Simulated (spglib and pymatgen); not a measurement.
# Ce5GeBi2: a form to analyse

Input:

```
CELL_PARAMETERS angstrom
     12.14981     0.00000     0.00000
      0.00000     9.61088     0.00000
      0.00000     0.00000     8.08073
ATOMIC_POSITIONS crystal
  Ce 0.05440 0.55391 0.81268
  Ce 0.94560 0.44609 0.18732
  Ce 0.44560 0.44609 0.31268
  Ce 0.55440 0.55391 0.68732
  Ce 0.55440 0.94609 0.68732
  Ce 0.44560 0.05391 0.31268
  Ce 0.94560 0.05391 0.18732
  Ce 0.05440 0.94609 0.81268
  Ce 0.00389 0.75000 0.48358
  Ce 0.99611 0.25000 0.51642
  Ce 0.49611 0.25000 0.98358
  Ce 0.50389 0.75000 0.01642
  Ce 0.21817 0.75000 0.16595
  Ce 0.78183 0.25000 0.83405
  Ce 0.28183 0.25000 0.66595
  Ce 0.71817 0.75000 0.33405
  Ce 0.28667 0.75000 0.65157
  Ce 0.71333 0.25000 0.34843
  Ce 0.21333 0.25000 0.15157
  Ce 0.78667 0.75000 0.84843
  Ge 0.46814 0.75000 0.39967
  Ge 0.53186 0.25000 0.60033
  Ge 0.03186 0.25000 0.89967
  Ge 0.96814 0.75000 0.10033
  Bi 0.32243 0.50591 0.93094
  Bi 0.67757 0.49409 0.06906
  Bi 0.17757 0.49409 0.43094
  Bi 0.82243 0.50591 0.56906
  Bi 0.82243 0.99409 0.56906
  Bi 0.17757 0.00591 0.43094
  Bi 0.67757 0.00591 0.06906
  Bi 0.32243 0.99409 0.93094
```

Question: What is the symmetry of this crystal? Give space group, standard cell and sites.

Answer: Orthorhombic, point group mmm, Pearson symbol oP32; the primitive cell holds 32 atoms. Sites, in one of the equivalent choices of origin:

Space group Pnma (No. 62); a = 12.150 Å, b = 9.611 Å, c = 8.081 Å, α = β = γ = 90.00°

| atom | site | symmetry | x | y | z |
|---|---|---|---|---|---|
| Ce | 8d | 1 | 0.4456 | 0.0539 | 0.3127 |
| Ce | 4c | .m. | 0.0039 | 0.7500 | 0.4836 |
| Ce | 4c | .m. | 0.2182 | 0.7500 | 0.1659 |
| Ce | 4c | .m. | 0.2133 | 0.2500 | 0.1516 |
| Ge | 4c | .m. | 0.0319 | 0.2500 | 0.8997 |
| Bi | 8d | 1 | 0.1776 | 0.0059 | 0.4309 |

Structure: Materials Project mp-1199773, relaxed with DFT. (spglib and pymatgen; tolerance 0.01 Å.)
